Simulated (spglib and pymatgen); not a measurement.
# Pd₃S: a form to analyse

```
CELL_PARAMETERS angstrom
      3.68436    -2.67524     0.00000
      3.68436     2.67524     0.00000
      0.00000     0.00000     6.41634
ATOMIC_POSITIONS crystal
  Pd 0.95936 0.65116 0.75000
  Pd 0.04064 0.34884 0.25000
  Pd 0.65116 0.95936 0.25000
  Pd 0.34884 0.04064 0.75000
  Pd 0.50000 0.50000 0.00000
  Pd 0.50000 0.50000 0.50000
  S  0.19169 0.80831 0.25000
  S  0.80831 0.19169 0.75000
```

Problem. Give it as an XYZ file.

Solution. 
```xyz
8
Lattice="3.6844 -2.6752 0.0000 3.6844 2.6752 0.0000 0.0000 0.0000 6.4163" Properties=species:S:1:pos:R:3 pbc="T T T"
Pd     5.9337    -0.8245     4.8123
Pd     1.4350     0.8245     1.6041
Pd     5.9337     0.8245     1.6041
Pd     1.4350    -0.8245     4.8123
Pd     3.6844     0.0000     0.0000
Pd     3.6844     0.0000     3.2082
S      3.6844     1.6496     1.6041
S      3.6844    -1.6496     4.8123
```

Coordinates from mp-558378 of the Materials Project (computed, not measured). Worked out with spglib and pymatgen to 0.01 Å.
